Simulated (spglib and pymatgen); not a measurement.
Space group I4₁/amd, origin choice 1 (No. 141); a = b = 6.479 Å, c = 10.048 Å, α = β = γ = 90.00°

| atom | site | symmetry | x | y | z |
|---|---|---|---|---|---|
| Pd | 8c | .2/m. | 0.0000 | 0.2500 | 0.1250 |
| Cl | 8e | 2mm. | 0.0000 | 0.0000 | 0.2948 |
| O | 4a | -4m2 | 0.0000 | 0.0000 | 0.0000 |

Task: Describe the stacking of atomic layers parallel to (101) and the surface mesh of an ideal cut.

Result: Surface mesh 6.479 Å × 6.799 Å, angle 118.5°, area 38.73 Å². The stacking repeats (up to a lateral shift) every 5.445 Å. Layers (atoms within 0.1 Å grouped), per mesh:

```csv
layer,height (Å),atoms,gap to next (Å)
1,0.00,Cl,0.24
2,0.24,O,0.68
3,0.92,Pd3,0.68
4,1.60,O,0.24
5,1.85,Cl,1.36
6,3.21,Cl,0.44
7,3.65,Pd,0.44
8,4.08,Cl,1.36
```

Structure: Materials Project mp-28323, relaxed with DFT. (spglib and pymatgen; tolerance 0.01 Å.)
